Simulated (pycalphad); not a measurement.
**Phase fractions of Sn-8.876Al (wt.%)**

Source of the numbers: pycalphad with the COST 507 light-alloy database (1999); pressure 1 atm. The database dates from 1999; later assessments differ in places, in temperatures and in the compounds included. Amounts are mole fractions of atoms.

```tsv
T (K)	LIQUID	FCC_A1	BCT_A5
650	0.773	0.227	-
630	0.760	0.240	-
610	0.749	0.251	-
590	0.739	0.261	-
570	0.732	0.268	-
550	0.725	0.275	-
530	0.720	0.280	-
510	0.715	0.285	-
490	-	0.294	0.706
470	-	…	…
450	-	0.296	0.704
430	-	0.297	0.703
410	-	0.298	0.702
390	-	0.299	0.701
370	-	0.299	0.701
350	-	0.299	0.701
330	-	0.300	0.700
310	-	0.300	0.700
```

Some entries are withheld; supply them.


- 470, FCC_A1: 0.295
- 470, BCT_A5: 0.705

FCC_A1 is fcc; BCT_A5 is bct (Sn).
